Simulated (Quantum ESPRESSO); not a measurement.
Field gradients of Rb$_{3}$AsI$_{6}$ from the PAW reconstruction of the field gradient on a scalar-relativistic PBE ground state (a modified build of Quantum ESPRESSO, JTH datasets). The input of pw.x:

```
&CONTROL
  calculation = 'scf'
  prefix = 'x'
  pseudo_dir = './pseudo'
  outdir = './out'
  tprnfor = .true.
/
&SYSTEM
  ibrav = 0
  nat = 10
  ntyp = 3
  ecutwfc = 40
  ecutrho = 160
  occupations = 'fixed'
  nbnd = 46
/
&ELECTRONS
  conv_thr = 1e-11
/
ATOMIC_SPECIES
Rb 85.468 Rb.GGA_PBE-JTH.UPF
As 74.922 As.GGA_PBE-JTH.UPF
I 126.904 I.GGA_PBE-JTH.UPF
CELL_PARAMETERS angstrom
    0.000000000000     6.347935000000     6.347935000000
    6.347935000000     0.000000000000     6.347935000000
    6.347935000000     6.347935000000     0.000000000000
ATOMIC_POSITIONS crystal
Rb     0.750000000000     0.750000000000     0.750000000000
Rb     0.250000000000     0.250000000000     0.250000000000
Rb     0.500000000000     0.500000000000     0.500000000000
As    -0.000000000000    -0.000000000000    -0.000000000000
I      0.773410000000     0.226590000000     0.226590000000
I      0.226590000000     0.773410000000     0.773410000000
I      0.226590000000     0.773410000000     0.226590000000
I      0.773410000000     0.226590000000     0.773410000000
I      0.226590000000     0.226590000000     0.773410000000
I      0.773410000000     0.773410000000     0.226590000000
K_POINTS automatic
3 3 3 0 0 0
```
The geometry is a computed Materials Project entry, not a measured one. It is Rb3AsI6 in Fm-3m; whether this form has been observed was not checked. Stability against distortions was not tested.

Vzz is the sum of three terms, each taken along its main axis: the smooth valence density, the ions (nucleus and frozen core) with the augmentation charges of all other spheres, and the all-electron minus smooth density in the atom's own sphere. The split hangs on the datasets.  Cores are frozen. I had no test against all-electron runs. Spin–orbit coupling is left out, a limit on I.

```
site                         smooth valence density  ions and other spheres  own sphere  Vzz (a.u.)
---------------------------  ----------------------  ----------------------  ----------  ----------
I (atoms 5, 6, 7, 8, 9, 10)                  -0.085                   0.133  (withheld)  (withheld)
```

**Question.** Some entries are withheld; supply them.

**Answer.** 
- I (atoms 5, 6, 7, 8, 9, 10), own sphere: 4.695
- I (atoms 5, 6, 7, 8, 9, 10), Vzz (a.u.): 4.744
